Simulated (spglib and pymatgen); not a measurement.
**CsIn₃: one structure**

An unreduced description of a crystal follows.

```
CsIn3
1.0
    1.11006     2.00435     6.76587
   -2.90906     6.36997    -1.40979
   -6.71264    -7.19020    -0.53950
Cs In
3 9
Cartesian
 -4.55750  -1.78994   1.11721
 -1.57633   3.92817   2.70502
 -2.06214  -0.02229   3.95503
 -6.02461  -0.02937   4.60724
 -1.52956   0.88354  -0.17158
 -8.09375   0.89804   2.46224
 -5.39495   2.11354   2.38541
 -3.29402   4.74719  -1.02668
 -4.82026  -2.66653   5.19089
 -4.95819   2.90217   5.04751
 -8.55332   0.06824  -0.33883
 -4.07170   2.16052  -0.13280
```

Problem. What is the symmetry of this crystal? Give space group, standard cell and sites.

Solution. Tetragonal, point group -42m, Pearson symbol tI24; the primitive cell holds 12 atoms. Sites, in one of the equivalent choices of origin:

Space group I-4m2 (No. 119); a = b = 7.143 Å, c = 16.916 Å, α = β = γ = 90.00°

```
atom  site  symmetry       x       y       z
----  ----  --------  ------  ------  ------
Cs      2a      -4m2  0.0000  0.0000  0.0000
Cs      4f      2mm.  0.0000  0.5000  0.1274
In      2b      -4m2  0.0000  0.0000  0.5000
In      8i       .m.  0.3033  0.0000  0.3910
In      8i       .m.  0.2070  0.0000  0.2207
```

The structure is the DFT-relaxed one (GGA, GGA+U or r2SCAN) of Materials Project entry mp-542339. Analysis: spglib and pymatgen, 0.01 Å.
